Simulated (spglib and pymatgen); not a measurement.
Ho$_{3}$CuSiS$_{7}$ in P6₃

Space group P6₃ (No. 173); a = 9.8494 Å, b = 9.8494 Å, c = 5.7039 Å, α = 90.00°, β = 90.00°, γ = 120.00°

```
atom  site  symmetry       x       y       z
----  ----  --------  ------  ------  ------
Ho      6c         1  0.3573  0.2270  0.2424
Si      2b       3..  0.3333  0.6667  0.3311
Cu      2a       3..  0.0000  0.0000  0.1923
S       6c         1  0.1055  0.5825  0.4817
S       6c         1  0.0964  0.2592  0.2115
S       2b       3..  0.6667  0.3333  0.4604
```

Problem. Expand the sites to the full conventional cell.

Solution. 24 atoms, in fractional coordinates:

```csv
atom,x,y,z
Ho,0.1303,0.3573,0.7424
Ho,0.2270,0.8697,0.7424
Ho,0.3573,0.2270,0.2424
Ho,0.6427,0.7730,0.7424
Ho,0.7730,0.1303,0.2424
Ho,0.8697,0.6427,0.2424
Si,0.3333,0.6667,0.3311
Si,0.6667,0.3333,0.8311
Cu,0.0000,0.0000,0.1923
Cu,0.0000,0.0000,0.6923
S,0.1055,0.5825,0.4817
S,0.4175,0.5230,0.4817
S,0.4770,0.8945,0.4817
S,0.5230,0.1055,0.9817
S,0.5825,0.4770,0.9817
S,0.8945,0.4175,0.9817
S,0.0964,0.2592,0.2115
S,0.1628,0.9036,0.2115
S,0.2592,0.1628,0.7115
S,0.7408,0.8372,0.2115
S,0.8372,0.0964,0.7115
S,0.9036,0.7408,0.7115
S,0.3333,0.6667,0.9604
S,0.6667,0.3333,0.4604
```

Structure: Materials Project mp-17486, relaxed with DFT. (spglib and pymatgen; tolerance 0.01 Å.)
